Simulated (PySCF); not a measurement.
Gas-phase reaction: 4 NH₃ + 2 SiH → 2 SiH₂(NH₂)₂ + H₂

Method: PySCF energies plus ideal-gas RRHO corrections (1 bar). † marks an energy on the PBE0/def2-TZVP geometry and frequencies; other levels use their own. 6-31G* has spherical d functions here. Open shells (unrestricted): SiH (multiplicity 2); the rest are closed-shell singlets. Spin-orbit splitting is ignored; it lowers the true energy and changes the entropy of SiH. B3LYP is the form with VWN-RPA correlation. SiH₂(NH₂)₂: computed as isolated molecules; such fragments, hydroxides, amides, oligomers or adducts are transient or little studied in the gas.

B3LYP/6-31G* gives ΔH°(298 K) = -810 kJ.

Problem. What do ωB97M-V/def2-TZVP†, PBE/def2-SVP, PBE0/def2-TZVP give?

Solution. ωB97M-V/def2-TZVP†: -879 kJ; PBE/def2-SVP: -832 kJ; PBE0/def2-TZVP: -852 kJ. For scale, ΔH°(298 K) is -810 kJ at this level, -879 kJ at ωB97M-V/def2-TZVP†, and runs from -985 to -726 kJ over the 20 levels computed († marks an energy on the PBE0/def2-TZVP geometry).
